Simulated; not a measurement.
# Step by step: energy of one form of LiTaO3 over another

Consider the energy of one form of LiTaO3 over another. The value is E(A) − E(B), in meV per atom.

A: LiTaO3 (R3c), 10 atoms in the cell.
```
LiTaO3
1.0
   -2.59574     4.49595     0.00000
   -5.19148     0.00000     0.00000
   -2.59574     1.49865     4.64020
Li Ta O
2 2 6
Direct
  0.71810   0.71810   0.84571
  0.21810   0.21810   0.34571
  0.00017   0.00017   0.99948
  0.50017   0.50017   0.49948
  0.77386   0.13805   0.70646
  0.13805   0.38163   0.70646
  0.38163   0.77386   0.70646
  0.63805   0.27386   0.20646
  0.88163   0.63805   0.20646
  0.27386   0.88163   0.20646
```

B: LiTaO3 (P4mm), 5 atoms in the cell; this is a structure built by hand that this text hasn't matched to a measured one.
```
CELL_PARAMETERS angstrom
      3.95012     0.00000     0.00000
      0.00000     3.95012     0.00000
      0.00000     0.00000     4.05762
ATOMIC_POSITIONS crystal
  Ta 0.50000 0.50000 0.40979
  Li 0.00000 0.00000 0.16011
  O  0.50000 0.50000 0.86041
  O  0.50000 0.00000 0.33784
  O  0.00000 0.50000 0.33784
```

Setting: static, neutral cells (PAW) whose structures rest at the PBE level. The program runs with its default PAW set. Other levels take these structures. The lattices are those relaxed with PBE, so at other levels the solids can be strained. The PAW files were made for PBE and serve at the other functionals too. Space groups of crystals are read within 0.01 Å. The runs are scalar-relativistic, without spin-orbit coupling. No phonons were computed, so the higher form may be unstable once its symmetry is let go.

Total energies of the cells in eV, at zero smearing width. They compare only within one column; the weights balance every element.

```tsv
cell	atoms	weight	PBEsol
A: LiTaO3 (R3c)	10	+1	-23396.28602
B: LiTaO3 (P4mm)	5	−2	-11697.72923
```

PBEsol: (-23396.28602) − 2 × (-11697.72923) = -0.828 eV; dividing by 10 atoms gives -83 meV/atom.

What follows from the PBEsol value: Against the thermal energy at 300 K, k_BT = 25.9 meV, the difference of 82.8 meV per atom is 3.2 k_BT. To turn the order at 1000 K, where k_BT = 86.2 meV, the higher one would need 0.96 k_B per atom more entropy.
